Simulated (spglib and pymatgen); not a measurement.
Film: Ba2MgMoO6, Fm-3m (No. 225), a = b = c = 8.2123 Å, α = β = γ = 90.00°.

Substrate: TiO2, P4₂/mnm (No. 136), a = b = 4.5998 Å, c = 2.9592 Å, α = β = γ = 90.00°; face (110).

Q: How well do low-index faces of Ba2MgMoO6 match TiO2 (110)? Give a small common cell within about 3 % in length and 1 % in angle.

A: Several could match; the one computed here: lattice matching after Zur and McGill, cells up to 250 Å², about 3 % in length and 1 % in angle, strain as put on the film; geometry alone, chemistry at the interface ignored.

```
film face  film meshes  substrate meshes  area (Å²)  side 1 (Å)  side 2 (Å)  angle (°)  strain 1 (%)  strain 2 (%)
---------  -----------  ----------------  ---------  ----------  ----------  ---------  ------------  ------------
(001)             none                 –          –           –           –          –             –             –
(110)                4                10      192.5        5.92       32.53       90.0          +1.9          -1.0
(111)                4                 6      115.5        5.92       19.52       90.0          +1.9          -3.0
(211)             none                 –          –           –           –          –             –             –
```

TiO2: Structure: Materials Project mp-2657, relaxed with DFT.

Coordinates from mp-1205825 of the Materials Project (computed, not measured). By spglib and pymatgen, symprec 0.01 Å.
